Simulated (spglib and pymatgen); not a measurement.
Space group F-43m (No. 216); a = b = c = 7.187 Å, α = β = γ = 90.00°

```csv
atom,site,symmetry,x,y,z
Ca,4c,-43m,0.2500,0.2500,0.2500
In,4a,-43m,0.0000,0.0000,0.0000
Cu,16e,.3m,0.6257,0.6257,0.6257
```

**Question.** List the strongest reflections for Cu Kα radiation (λ = 1.54184 Å).

**Answer.** Simulated powder pattern, Cu Kα, λ = 1.54184 Å (kinematic, ideal powder, no thermal factors, no anomalous dispersion; the 30 strongest lines at most, above 1 %, up to 2θ = 90°):

```
2θ (°)  d (Å)  I/Imax (%)          hkl
------  -----  ----------  -----------
21.41   4.150          10        (111)
24.78   3.594         7.7        (200)
35.32   2.541          31        (220)
41.68   2.167         100        (311)
43.62   2.075          36        (222)
50.81   1.797         2.9        (400)
55.75   1.649         2.1        (331)
57.33   1.607         3.6        (420)
63.40   1.467          10        (422)
67.75   1.383          29  (511)+(333)
74.71   1.271          23        (440)
78.78   1.215         1.7        (531)
80.12   1.198         1.6  (442)+(600)
85.44   1.136         4.4        (620)
89.40   1.096          10        (533)
```

Coordinates from mp-570769 of the Materials Project (computed, not measured). By spglib and pymatgen, symprec 0.01 Å.
